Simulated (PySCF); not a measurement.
Gas-phase reaction: 2 VF5 + O2 → 2 VOF3 + 2 F2

Method: PySCF energies plus ideal-gas RRHO corrections (1 bar). † marks an energy on the PBE0/def2-TZVP geometry and frequencies. MP2 freezes the core. Open shells (unrestricted): O2 (multiplicity 3); the rest are closed-shell singlets. MP2 isn't extrapolated to the basis-set limit; its ΔH°(298 K) is 293.7 kJ in def2-SVP and 305.8 kJ in def2-TZVPP. The harmonic model lacks anharmonicity and excited electronic states, which grow with temperature; levels with a mode under 35 cm⁻¹ are left out. Soft modes under 120 cm⁻¹ make the harmonic entropy rough for VF5.

```csv
level,"ΔE electronic, kJ","ΔH°(298 K), kJ","ΔS°(298 K), J/K","ΔG°(800 K), kJ"
M06-2X/def2-TZVP†,525,521,156,400
MP2/def2-SVP†,298,294,156,173
MP2/def2-TZVPP†,310,306,156,185
r2SCAN/def2-TZVP†,619,615,156,494
LDA/def2-TZVP†,617,613,156,492
```
ΔH° is lowest at MP2/def2-SVP† and highest at r2SCAN/def2-TZVP†. No reference value is set beside these.
